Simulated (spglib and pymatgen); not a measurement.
# Te2Pd3 in Cmcm

Space group Cmcm (No. 63); a = 3.897 Å, b = 12.764 Å, c = 7.985 Å, α = 90.00°, β = 90.00°, γ = 90.00°

```json
[
 {"atom": "Te", "site": "4a", "symmetry": "2/m..", "x": "0.0000", "y": "0.0000", "z": "0.0000"},
 {"atom": "Te", "site": "4c", "symmetry": "m2m", "x": "0.0000", "y": "0.7410", "z": "0.2500"},
 {"atom": "Pd", "site": "4c", "symmetry": "m2m", "x": "0.0000", "y": "0.5333", "z": "0.2500"},
 {"atom": "Pd", "site": "8f", "symmetry": "m..", "x": "0.0000", "y": "0.3368", "z": "0.0684"}
]
```

Describe the stacking of atomic layers parallel to (001) and the surface mesh of an ideal cut.

Surface mesh 3.897 Å × 6.673 Å, angle 107.0°, area 24.87 Å². The stacking repeats (up to a lateral shift) every 7.985 Å. Layers (atoms within 0.1 Å grouped), per mesh:

```json
[
 {"layer": "1", "height (Å)": "0.00", "atoms": "Pd Te", "gap to next (Å)": "1.45"},
 {"layer": "2", "height (Å)": "1.45", "atoms": "Pd", "gap to next (Å)": "0.55"},
 {"layer": "3", "height (Å)": "2.00", "atoms": "Te", "gap to next (Å)": "0.55"},
 {"layer": "4", "height (Å)": "2.54", "atoms": "Pd", "gap to next (Å)": "1.45"},
 {"layer": "5", "height (Å)": "3.99", "atoms": "Pd Te", "gap to next (Å)": "1.45"},
 {"layer": "6", "height (Å)": "5.44", "atoms": "Pd", "gap to next (Å)": "0.55"},
 {"layer": "7", "height (Å)": "5.99", "atoms": "Te", "gap to next (Å)": "0.55"},
 {"layer": "8", "height (Å)": "6.53", "atoms": "Pd", "gap to next (Å)": "1.45"}
]
```

The structure is the DFT-relaxed one (GGA, GGA+U or r2SCAN) of Materials Project entry mp-613. By spglib and pymatgen, symprec 0.01 Å.
